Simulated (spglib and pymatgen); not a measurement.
Nd$_{2}$Ge$_{3}$Pd: one structure

An unreduced description of a crystal follows.

```xyz
6
Lattice="4.1690 0.0000 0.0000 -4.1690 4.3795 0.0000 4.1690 -4.3795 7.2738" Properties=species:S:1:pos:R:3 pbc="T T T"
Ge    -0.2423     3.5838     0.8004
Ge     3.9267    -0.7957     5.5954
Ge    -0.2423     1.3941     4.3524
Nd     1.8422    -0.7957     3.1884
Nd     6.0112    -2.9855     6.7792
Pd    -0.2423     1.3941     1.9158
```

Problem. Find the space group, the conventional cell and the occupied Wyckoff positions.

Solution. Orthorhombic, point group mm2, Pearson symbol oP6; the primitive cell holds 6 atoms. Sites, in one of the equivalent choices of origin:

Space group Pmm2 (No. 25); a = 4.1690 Å, b = 4.3795 Å, c = 7.2738 Å, α = β = γ = 90.00°

```tsv
atom	site	symmetry	x	y	z
Nd	1b	mm2	0.0000	0.5000	0.9968
Nd	1a	mm2	0.0000	0.0000	0.5031
Ge	1c	mm2	0.5000	0.0000	0.8340
Ge	1c	mm2	0.5000	0.0000	0.1748
Ge	1d	mm2	0.5000	0.5000	0.6631
Pd	1d	mm2	0.5000	0.5000	0.3281
```

Structure: Materials Project mp-1220340, relaxed with DFT. (spglib and pymatgen; tolerance 0.01 Å.)
